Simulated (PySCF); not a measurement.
Gas-phase reaction: 5 GeH₂F₂ → 2 GeH₃ + 3 GeHF₃ + HF

Energies from PySCF, thermal terms from the rigid-rotor harmonic-oscillator model, ideal gas at 1 bar. † marks an energy on the PBE0/def2-TZVP geometry and frequencies; other levels use their own. MP2 freezes the core. Open shells (unrestricted): GeH₃ (multiplicity 2); the rest are closed-shell singlets. Ge: all electrons, no relativistic terms. GeH₂F₂, GeH₃, GeHF₃: computed as isolated molecules; such fragments, hydroxides, amides, oligomers or adducts are transient or little studied in the gas. MP2 isn't extrapolated to the basis-set limit.

```
level           ΔH°(298 K), kJ
--------------  --------------
HF/def2-TZVP†              250
MP2/def2-SVP†                ?
PBE/def2-TZVP†               ?
PBE0/def2-TZVP             295
LDA/def2-TZVP†             328
```

Task: Complete the blanks.

Result: 
- MP2/def2-SVP†, ΔH°(298 K), kJ: 295
- PBE/def2-TZVP†, ΔH°(298 K), kJ: 299
